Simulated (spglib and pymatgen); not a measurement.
```cif
data_O8Sm2Ta2
_chemical_formula_sum 'Sm2 Ta2 O8'
_space_group_name_H-M_alt 'P2/c'
_space_group_IT_number 13
_space_group_name_Hall '-P 2yc'
_cell_length_a 5.20272
_cell_length_b 5.53927
_cell_length_c 5.39398
_cell_angle_alpha 90.000
_cell_angle_beta 96.683
_cell_angle_gamma 90.000
loop_
_atom_site_label
_atom_site_type_symbol
_atom_site_symmetry_multiplicity
_atom_site_Wyckoff_symbol
_atom_site_fract_x
_atom_site_fract_y
_atom_site_fract_z
_atom_site_occupancy
Sm1 Sm 2 e 0.00000 0.23547 0.75000 1
Ta1 Ta 2 f 0.50000 0.30903 0.25000 1
O1 O 4 g 0.72812 0.43873 0.01028 1
O2 O 4 g 0.25482 0.08785 0.10586 1
```

### Question
Compute the powder pattern for Cu Kα radiation (λ = 1.54184 Å).

### Answer
Simulated powder pattern, Cu Kα, λ = 1.54184 Å (kinematic, ideal powder, no thermal factors, no anomalous dispersion; the 30 strongest lines at most, above 1 %, up to 2θ = 90°):

| 2θ (°) | d (Å) | I/Imax (%) | hkl |
|---|---|---|---|
| 16.00 | 5.539 | 5.2 | (010) |
| 23.55 | 3.779 | 10.0 | (110) |
| 27.71 | 3.220 | 100 | (-1 1 1) |
| 30.08 | 2.971 | 80 | (111) |
| 32.32 | 2.770 | 19 | (020) |
| 33.45 | 2.679 | 25 | (002) |
| 34.72 | 2.584 | 19 | (200) |
| 36.52 | 2.460 | 8.5 | (021) |
| 41.49 | 2.177 | 6.6 | (121) |
| 45.87 | 1.978 | 17 | (-2 0 2) |
| 47.20 | 1.925 | 22 | (022) |
| 48.17 | 1.889 | 22 | (220) |
| 49.79 | 1.831 | 5.0 | (-2 2 1) |
| 51.95 | 1.760 | 12 | (202) |
| 52.64 | 1.739 | 7.0 | (130) |
| 52.73 | 1.736 | 5.0 | (221) |
| 54.87 | 1.673 | 7.7 | (-1 3 1) |
| 54.97 | 1.670 | 17 | (-1 1 3) |
| 56.26 | 1.635 | 6.7 | (131) |
| 56.69 | 1.624 | 14 | (-3 1 1) |
| 57.23 | 1.610 | 8.9 | (-2 2 2) |
| 59.07 | 1.564 | 11 | (113) |
| 60.71 | 1.525 | 11 | (311) |
| 62.53 | 1.486 | 6.9 | (222) |
| 62.54 | 1.485 | 4.3 | (-1 3 2) |
| 70.20 | 1.341 | 4.4 | (041)+(-3 2 2) |
| 73.28 | 1.292 | 4.5 | (400) |
| 73.87 | 1.283 | 5.9 | (-3 1 3) |
| 76.16 | 1.250 | 6.1 | (-2 0 4)+(-3 3 1) |
| 84.38 | 1.148 | 5.0 | (313)+(124) |

Coordinates from mp-12931 of the Materials Project (computed, not measured). (spglib and pymatgen; tolerance 0.01 Å.)
